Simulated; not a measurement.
A set of cells, compared by their density of states at the Fermi level.

Cell A: Os (hcp, P6₃/mmc), 2 atoms in the cell, the relaxed perfect crystal repeated, atoms not moved again; spin state with PBE: run without spin, k-point mesh 10×11×33 on the run's own vectors.

Cell B: a slab of Os (hcp, P6₃/mmc) cut along (2 -1 -1 0), 16 atoms, rectangular cell of 4.77 × 4.35 Å (20.7 Å²), symmetry Pbcm within 0.02 Å, 9.4 Å thick under 16 Å of vacuum, in-plane vectors held at the crystal's; planes from bottom to top: Os2 × 8; all atoms within 0.5 Å of the crystal's sites, in a cell too small to show a reconstruction; spin state with PBE: run without spin, k-point mesh 10×11×1.
```
CELL_PARAMETERS angstrom
      4.77110     0.00000     0.00000
      0.00000     4.34694     0.00000
      0.00000     0.00000    25.62792
ATOMIC_POSITIONS crystal
  Os 0.60760 0.25000 0.31645
  Os 0.89240 0.75000 0.31645
  Os 0.09971 0.25000 0.36518
  Os 0.40029 0.75000 0.36518
  Os 0.58464 0.25000 0.41932
  Os 0.91536 0.75000 0.41932
  Os 0.08493 0.25000 0.47319
  Os 0.41507 0.75000 0.47319
  Os 0.58493 0.25000 0.52681
  Os 0.91507 0.75000 0.52681
  Os 0.08464 0.25000 0.58068
  Os 0.41536 0.75000 0.58068
  Os 0.59971 0.25000 0.63482
  Os 0.90029 0.75000 0.63482
  Os 0.10760 0.25000 0.68355
  Os 0.39240 0.75000 0.68355
```

Computed with an electronic-structure code (plane waves, PAW), the program's default PAW set, cutoff 420 eV, 500 eV for r2SCAN. The structures are at rest with PBE, within the held lattices; other levels are single points on them. Neutral cells; Fermi-Dirac smearing of at most 0.10 eV in the solids, energies taken to zero width. The lattices are those relaxed with PBE, so at other levels the solids can be strained, which adds to the spread. The structures are the rest points that the relaxations reached, not proven lowest. The runs are scalar-relativistic, without spin-orbit coupling. No correction for cell size. A dispersion term ran beside these levels; it doesn't touch the electrons. Both spins, broadened by a Gaussian of 0.2 eV on the run's mesh.

Problem. What does PBE give for the density of states at the Fermi level of each cell (states/eV per atom)?

Solution. 
```json
[
 {"system": "A", "PBE": "0.63"},
 {"system": "B", "PBE": "1.1"}
]
```

With PBE the value of B exceeds that of A by 0.47 states/eV per atom.

Problem. How do the other levels compare?

Solution. 
| system | r2SCAN |
|---|---|
| A | 0.61 |
| B | 1.1 |

With r2SCAN the value of B exceeds that of A by 0.49 states/eV per atom.

The program is a code for electronic structure.
